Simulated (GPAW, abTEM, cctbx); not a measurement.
# Y3GaC: the scripts behind a bonding study

Short scripts, each with its output. The structure was built from the perovskite structure type, with a starting volume within about 10 % of a database entry's, and then relaxed; it need not be the stable form.

## Step 1: Build the all-electron density and subtract free atoms

```text
cell
1.0
     4.856936760    0.000000000    0.000000000
     0.000000000    4.856936760    0.000000000
     0.000000000    0.000000000    4.856936760
Y Ga C
3 1 1
Direct
0.000000000 0.500000000 0.500000000
0.500000000 0.000000000 0.500000000
0.500000000 0.500000000 0.000000000
0.000000000 0.000000000 0.000000000
0.500000000 0.500000000 0.500000000
```

```python
import numpy as np
from ase.io import read
from ase.units import Bohr
from gpaw import GPAW, PW, FermiDirac
from gpaw.calculator import GPAW as OldGPAW
from gpaw.mpi import serial_comm, world
from scipy.special import erfc
from scipy.spatial import cKDTree

atoms = read("cell.vasp")
atoms.calc = GPAW(mode=PW(550), xc="PBE", kpts={"size": (5, 5, 5), "gamma": True},
                 occupations=FermiDirac(0.1), maxiter=120, symmetry={"tolerance": 1e-5}, txt="scf.txt")
atoms.get_potential_energy()
rho = atoms.calc.get_all_electron_density(gridrefinement=2)
moments = atoms.get_magnetic_moments() if atoms.calc.get_number_of_spins() == 2 else np.zeros(len(atoms))
total = atoms.get_magnetic_moment() if moments.any() else 0.0
if world.rank == 0:
    free = OldGPAW(mode=PW(550), xc="PBE", txt=None, communicator=serial_comm)
    neutral = atoms.copy()
    neutral.set_initial_magnetic_moments(None)
    free.initialize(neutral)
    free.set_positions(neutral)
    drho = rho - free.get_all_electron_density(gridrefinement=2)
    # GPAW starts from confined atoms: exchange their smooth part for that of the datasets' free atoms
    h = np.stack(np.meshgrid(*[np.fft.fftfreq(n, 1 / n) for n in drho.shape], indexing="ij"), -1)
    gabs = np.linalg.norm(h @ atoms.cell.reciprocal(), axis=-1)
    tails = np.fft.fftn(free.get_pseudo_density(gridrefinement=2))
    g, form, v0 = np.linspace(0, gabs.max(), 1500), {}, 0
    for e in set(atoms.symbols):
        idx = atoms.symbols.search(e)
        d = free.setups[idx[0]].data
        r, w = d.rgd.r_g * Bohr, d.rgd.r_g**2 * d.rgd.dr_g
        j0 = np.sinc(2 * g[:, None] * r)
        smooth = sum(f * p**2 for f, p in zip(d.f_j, d.phit_jg)) + np.sqrt(4 * np.pi) * d.nct_g
        full = sum(f * p**2 for f, p in zip(d.f_j, d.phi_jg)) + np.sqrt(4 * np.pi) * d.nc_g
        phase = sum(np.exp(-2j * np.pi * h @ s) for s in atoms.get_scaled_positions()[idx])
        tails -= np.interp(gabs, g, j0 @ (smooth * w)) * phase * drho.size / atoms.get_volume()
        form[e] = j0 @ (full * w)
        v0 += 2 * np.pi / 3 * 14.3996 * (full * w * r**2).sum() * len(idx)  # V A^3
    tails *= 0.5 * erfc((gabs - 1.8) / 0.25)  # the tails differ at long wavelengths alone
    drho += np.fft.ifftn(tails).real  # crystal minus superposed spherical free atoms
    np.save("drho.npy", drho)
    dv = atoms.get_volume() / drho.size
    print("grid", drho.shape, " electrons %.3f" % (rho.sum() * dv), " moved by bonding %.3f e" % (abs(drho).sum() * dv / 2))
    pts = np.indices(drho.shape).reshape(3, -1).T / drho.shape @ atoms.cell
    shifts = (np.indices((3, 3, 3)).reshape(3, -1).T - 1) @ atoms.cell
    images = (atoms.positions[None] + shifts[:, None]).reshape(-1, 3)
    dist, idx = cKDTree(images).query(pts, k=4)
    out = drho.ravel()[dist[:, 0] > 0.5]
    print("deformation density beyond 0.5 A of the nuclei: max %.3f, min %.3f e/A^3" % (out.max(), out.min()))
    tie = dist < dist[:, :1] + 1e-4
    q = -np.bincount((idx % len(atoms))[tie], (drho.ravel()[:, None] / tie.sum(1, keepdims=True) * tie)[tie], len(atoms)) * dv
    print("atom        x       y       z   Voronoi charge  moment")
    for a, s, c, m in zip(atoms, atoms.get_scaled_positions(), q, moments):
        print("%-2s%-3d %7.4f %7.4f %7.4f %10.3f %10.2f" % (a.symbol, a.index + 1, *s, c, m))
    np.savez("free.npz", g=g, **form)
    print("mean inner potential of superposed free atoms %.3f V" % (v0 / atoms.get_volume()))
    print("total magnetic moment %.3f muB" % total)
```

```console
$ OMP_NUM_THREADS=1 mpirun -n 4 gpaw python run.py > gpaw.log
```

```text
grid (54, 54, 54)  electrons 154.000  moved by bonding 1.225 e
deformation density beyond 0.5 A of the nuclei: max 0.098, min -0.047 e/A^3
atom        x       y       z   Voronoi charge  moment
Y 1    0.0000  0.5000  0.5000      0.325       0.00
Y 2    0.5000  0.0000  0.5000      0.325       0.00
Y 3    0.5000  0.5000  0.0000      0.325       0.00
Ga4    0.0000  0.0000  0.0000     -0.252       0.00
C 5    0.5000  0.5000  0.5000     -0.724       0.00
mean inner potential of superposed free atoms 19.196 V
total magnetic moment 0.000 muB
```

Time: 11 s on 4 cores of Intel(R) Xeon(R) CPU @ 2.60GHz (Ice Lake) (shared host), peak memory 0.77 GiB.

## Step 2: Fourier-transform the difference

```python
from cctbx import adptbx, crystal, miller, xray
from cctbx.eltbx import tiny_pse
import numpy as np

cs = crystal.symmetry(unit_cell=(4.8569, 4.8569, 4.8569, 90, 90, 90), space_group_symbol='Hall: -P 4 2 3')  # Pm-3m
atoms = [  # label, site, U (iso, or U11 U22 U33 U12 U13 U23 in A^2), occupancy
    ("Y1", (0, 0.5, 0.5), 0.0000, 1),
    ("Ga1", (0, 0, 0), 0.0000, 1),
    ("C1", (0.5, 0.5, 0.5), 0.0000, 1),
]
xs = xray.structure(crystal_symmetry=cs)
for label, site, u, occ in atoms:
    u = adptbx.u_cif_as_u_star(cs.unit_cell(), u) if isinstance(u, tuple) else u
    xs.add_scatterer(xray.scatterer(label, site=site, u=u, occupancy=occ))
xs.scattering_type_registry(table="wk1995")
drho = np.load("drho.npy")
T = np.array([[1, 0, 0], [0, 1, 0], [0, 0, 1]])  # conventional axes in terms of the primitive ones
dF = np.fft.ifftn(drho) * 114.57434  # electrons a conventional cell, indexed by primitive hkl
ms = miller.build_set(cs, anomalous_flag=False, d_min=0.9).sort("resolution")
iam = ms.structure_factors_from_scatterers(xs, algorithm="direct").f_calc()
p1 = xs.expand_to_p1()
z = np.array([tiny_pse.table(sc.scattering_type).atomic_number() for sc in p1.scatterers()])
x = np.array(p1.sites_frac())
free = np.load("free.npz")
print("static structure factors of the conventional cell: F in electrons, V (Mott-Bethe) in volts")
print("   h  k  l      d  |F| table  |F| free   |F| DFT   change   |V| free  |V| DFT  change %")
for h, d, table in list(zip(ms.indices(), ms.d_spacings().data(), iam.data()))[:16]:
    df = dF[tuple(np.rint(np.linalg.solve(T, h)).astype(int))]
    phase = np.exp(2j * np.pi * x @ h)
    f = sum(np.interp(1 / d, free["g"], free[sc.scattering_type]) * p for sc, p in zip(p1.scatterers(), phase))
    fz = (z * phase).sum()
    c = 14.3996 * d * d / (np.pi * cs.unit_cell().volume())
    v0, v1 = abs(fz - f) * c, abs(fz - f - df) * c
    print("%4d%3d%3d %7.4f %9.3f %9.3f %9.3f %8.3f %9.3f %8.3f %8s" % (h + (d, abs(table), abs(f), abs(f + df), abs(f + df) - abs(f), v0, v1, "%.1f" % (100 * (v1 / v0 - 1)) if v0 > 0.02 else "-")))
```

```console
$ python run.py
```

```text
static structure factors of the conventional cell: F in electrons, V (Mott-Bethe) in volts
   h  k  l      d  |F| table  |F| free   |F| DFT   change   |V| free  |V| DFT  change %
   0  1  0  4.8569    11.700    11.725    12.078    0.353     2.147    1.814    -15.5
   0  1  1  3.4343     1.775     1.792     1.228   -0.564     0.098    0.364    270.4
   1  1  1  2.8041   116.636   116.628   116.123   -0.505     7.981    8.140      2.0
   0  2  0  2.4285   119.360   119.270   119.351    0.082     8.194    8.175     -0.2
   0  2  1  2.1721     8.642     8.695     8.963    0.268     1.001    0.951     -5.1
   1  2  1  1.9828     2.373     2.441     2.603    0.161     0.069    0.095     36.6
   0  2  2  1.7172   104.851   104.779   104.825    0.047     5.806    5.801     -0.1
   1  2  2  1.6190     7.380     7.514     7.442   -0.072     0.680    0.688      1.1
   0  3  0  1.6190     7.380     7.514     7.391   -0.123     0.680    0.693      1.9
   0  3  1  1.5359     2.563     2.684     2.758    0.074     0.065    0.072     10.8
   1  3  1  1.4644    92.775    92.755    92.839    0.084     4.225    4.218     -0.2
   2  2  2  1.4021    95.075    95.083    95.052   -0.032     4.633    4.636      0.1
   0  3  2  1.3471     6.855     6.977     6.924   -0.054     0.510    0.514      0.8
   1  3  2  1.2981     2.778     2.874     2.889    0.015     0.059    0.060      1.7
   0  4  0  1.2142    87.935    87.944    87.918   -0.026     3.896    3.898      0.0
   2  3  2  1.1780     6.683     6.766     6.716   -0.050     0.402    0.404      0.7
```

Time: 0.27 s on 1 core of Intel(R) Xeon(R) CPU @ 2.60GHz (Ice Lake) (shared host), peak memory 0.08 GiB.

## Step 3: Propagate a plane wave with and without the bonding term

```python
import abtem
import numpy as np
from ase.build import make_supercell
from ase.io import read

abtem.config.set({"dask.lazy": False, "fft": "fftw", "diagnostics.progress_bar": False})
M = [[0, 1, 0], [-1, 0, 0], [0, 0, 1]]  # rows: x, y and beam direction in the primitive cell's axes
unit = make_supercell(read("cell.vasp"), M)
unit.set_cell(list(unit.cell.lengths()) + [90, 90, 90], scale_atoms=True)
unit.positions[:, 2] += 0.6071  # keeps atomic planes off the slice boundaries
unit.wrap()
slab = unit * (1, 1, 120)
print(slab.get_chemical_formula(), "| box %.2f x %.2f x %.2f A" % tuple(slab.cell.lengths()))

# change of the potential by bonding, from the DFT deformation density (Poisson's equation term by term)
drho = np.load("drho.npy")
prim = read("cell.vasp")
h = np.stack(np.meshgrid(*[np.fft.fftfreq(n, 1 / n) for n in drho.shape], indexing="ij"), -1).reshape(-1, 3).astype(int)
g2 = ((h @ prim.cell.reciprocal()) ** 2).sum(1)
keep = (g2 > 0) & (g2 < 2.5**2)
shape = (139, 139, 28)
vg = np.zeros(shape, complex)
hm = h[keep] @ np.array(M).T
move = np.exp(-2j * np.pi * hm[:, 2] * (0.6071 / unit.cell[2, 2] - 0.5 / shape[2]))  # the same shift, sampled at mid-points
vg[tuple(hm.T % np.array(shape)[:, None])] = -14.3996 / np.pi * (np.fft.fftn(drho).ravel() / drho.size)[keep] / g2[keep] * move
dV = np.fft.ifftn(vg).real * vg.size
dV = dV.reshape(139, 139, 4, 7).mean(3) * unit.cell[2, 2] / 4  # V A, projected in each slice
dV = np.tile(dV.transpose(2, 0, 1), (120, 1, 1))


def build(atoms):
    p = abtem.Potential(atoms, gpts=(139, 139), slice_thickness=[slab.cell[2, 2] / 480] * 480,
                        parametrization="lobato", projection="infinite", exit_planes=40).build()
    p.array[:] += BONDING * dV
    return p


def potentials():
    yield build(slab)  # atoms at rest


for label, BONDING in (("IAM", 0.0), ("DFT", 1.0)):
    print("=====", label)
    potential = build(slab)
    print("grid", potential.gpts, "slices", potential.num_slices)
    thickness = potential.exit_thicknesses
    wave = abtem.PlaneWave(energy=300000)
    dp = np.mean([wave.multislice(p).diffraction_patterns(max_angle="valid").array for p in potentials()], axis=0)
    hkl = [(0, 0, 0), (1, 0, 0), (1, 1, 0), (2, 0, 0), (2, 1, 0), (2, 2, 0), (3, 0, 0)]
    nx, ny = dp.shape[-2:]
    print("intensity of each beam, fraction of the incident wave")
    print("  t (A)" + "".join("%9s" % " ".join(map(str, h)) for h in hkl) + "  diffuse    total")
    grid = np.zeros((nx, ny), bool)
    grid[nx // 2 % 1::1, ny // 2 % 1::1] = True
    for t, a in list(zip(thickness, dp))[1:]:
        idx = [np.rint(np.array(M) @ np.linalg.solve([[1, 0, 0], [0, 1, 0], [0, 0, 1]], h)).astype(int) for h in hkl]
        print("%7.1f" % t + "".join("%9.5f" % a[nx // 2 + i[0] * 1, ny // 2 + i[1] * 1] for i in idx) + "%9.4f%9.4f" % (a[~grid].sum(), a.sum()))
```

```console
$ python run.py
```

```text
C120Ga120Y360 | box 4.86 x 4.86 x 582.83 A
===== IAM
grid (139, 139) slices 480
intensity of each beam, fraction of the incident wave
  t (A)    0 0 0    1 0 0    1 1 0    2 0 0    2 1 0    2 2 0    3 0 0  diffuse    total
   48.6  0.63261  0.00009  0.00047  0.02786  0.00123  0.01744  0.00140   0.0000   0.9971
   97.1  0.67113  0.01314  0.00764  0.01066  0.00311  0.01002  0.00103   0.0000   0.9928
  145.7  0.68293  0.01707  0.00710  0.00560  0.00093  0.00669  0.00065   0.0000   0.9908
  194.3  0.57759  0.02942  0.00418  0.00702  0.00007  0.01057  0.00173   0.0000   0.9876
  242.8  0.67482  0.02096  0.00717  0.00126  0.00532  0.00171  0.00200   0.0000   0.9847
  291.4  0.40174  0.03971  0.00608  0.01422  0.00361  0.01966  0.00040   0.0000   0.9823
  340.0  0.45360  0.07216  0.01618  0.00286  0.00184  0.00706  0.00035   0.0000   0.9798
  388.6  0.43899  0.06188  0.00325  0.00119  0.00438  0.00277  0.00098   0.0000   0.9787
  437.1  0.31733  0.06867  0.03176  0.00579  0.00353  0.00414  0.00148   0.0000   0.9768
  485.7  0.31060  0.06602  0.02764  0.00120  0.00425  0.00100  0.00413   0.0000   0.9758
  534.3  0.19706  0.09970  0.01371  0.01314  0.00041  0.00539  0.00119   0.0000   0.9747
  582.8  0.16914  0.09927  0.02943  0.00054  0.00035  0.00483  0.00207   0.0000   0.9728
===== DFT
grid (139, 139) slices 480
intensity of each beam, fraction of the incident wave
  t (A)    0 0 0    1 0 0    1 1 0    2 0 0    2 1 0    2 2 0    3 0 0  diffuse    total
   48.6  0.63097  0.00024  0.00051  0.02830  0.00111  0.01788  0.00118   0.0000   0.9971
   97.1  0.69160  0.01103  0.00548  0.00951  0.00335  0.00963  0.00117   0.0000   0.9928
  145.7  0.69410  0.01175  0.00997  0.00617  0.00059  0.00799  0.00048   0.0000   0.9907
  194.3  0.63053  0.02001  0.00272  0.00552  0.00003  0.01022  0.00136   0.0000   0.9875
  242.8  0.72724  0.01166  0.00422  0.00068  0.00539  0.00261  0.00201   0.0000   0.9849
  291.4  0.46938  0.03056  0.00310  0.01441  0.00240  0.02194  0.00013   0.0000   0.9824
  340.0  0.57571  0.04934  0.00770  0.00467  0.00192  0.00767  0.00029   0.0000   0.9798
  388.6  0.55920  0.04141  0.00157  0.00242  0.00417  0.00524  0.00054   0.0000   0.9789
  437.1  0.47507  0.04475  0.01957  0.00503  0.00343  0.00463  0.00096   0.0000   0.9769
  485.7  0.47551  0.04578  0.01652  0.00282  0.00387  0.00256  0.00241   0.0000   0.9759
  534.3  0.36791  0.07873  0.00620  0.01191  0.00016  0.00793  0.00031   0.0000   0.9746
  582.8  0.37535  0.06393  0.01277  0.00179  0.00093  0.00705  0.00193   0.0000   0.9725
```

Time: 12 s.

[Outputs are excerpts: Python notices, other lines and further rows are left out; steps that failed or that the build refused (PBEsol, TPSS) are not shown.]

[Logs are printed without paths, hosts, clocks, repeated set-up lines and the standing remarks that a program may print on its own settings, such as how far it seeks lower states.]
